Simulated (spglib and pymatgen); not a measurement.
**NiH2O2 in C2**

Space group C2 (No. 5); a = 5.4602 Å, b = 3.1534 Å, c = 4.6630 Å, α = 90.00°, β = 90.58°, γ = 90.00°

```csv
atom,site,symmetry,x,y,z
Ni,2a,2,0.0000,0.9289,0.0000
H,4c,1,0.1677,0.4467,0.4285
O,4c,1,0.1677,0.4306,0.2203
```

What layers does a cut along (001) meet, and what is the surface unit cell?

Surface mesh 3.153 Å × 3.153 Å, angle 120.0°, area 8.61 Å². The stacking repeats (up to a lateral shift) every 4.663 Å. Layers (atoms within 0.1 Å grouped), per mesh:

```
layer  height (Å)  atoms  gap to next (Å)
-----  ----------  -----  ---------------
1            0.00     Ni             1.03
2            1.03      O             0.97
3            2.00      H             0.67
4            2.66      H             0.97
5            3.64      O             1.03
```

The structure is the DFT-relaxed one (GGA, GGA+U or r2SCAN) of Materials Project entry mp-1275121. By spglib and pymatgen, symprec 0.01 Å.
